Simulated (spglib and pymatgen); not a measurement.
Simulated powder pattern, Cu Kα1, λ = 1.54056 Å (kinematic, ideal powder, no thermal factors, no anomalous dispersion; the 14 strongest lines at most, above 1 %, up to 2θ = 90°):

```
2θ (°)  I/Imax (%)
------  ----------
22.76           22
29.10           37
32.17           87
32.50           40
32.60           54
33.40           58
34.19           83
35.70           49
35.82           30
36.88           89
38.76          100
48.44           24
57.34           23
60.00           24
```

### Question
To which candidate does the pattern belong?
(A) La(GePd)2, I4/mmm (No. 139), a = b = 4.3896 Å, c = 10.1041 Å, α = β = γ = 90.00°
(B) EuGePd, P2₁/c (No. 14), a = 6.1801 Å, b = 6.0401 Å, c = 7.9868 Å, α = γ = 90.00°, β = 117.01°
(C) Ca(GePd)2, I4/mmm (No. 139), a = b = 4.3092 Å, c = 10.1121 Å, α = β = γ = 90.00°
(D) Eu(SiPd)2, I4/mmm (No. 139), a = b = 4.2368 Å, c = 9.9528 Å, α = β = γ = 90.00°

### Answer
B, EuGePd, P2₁/c (No. 14), a = 6.1801 Å, b = 6.0401 Å, c = 7.9868 Å, α = γ = 90.00°, β = 117.01°

Other candidates: Ca(GePd)2, DFT-relaxed, Materials Project mp-16260; La(GePd)2, DFT-relaxed, Materials Project mp-21033; Eu(SiPd)2, DFT-relaxed, Materials Project mp-20115.

Structure: Materials Project mp-20615, relaxed with DFT. Worked out with spglib and pymatgen to 0.01 Å.
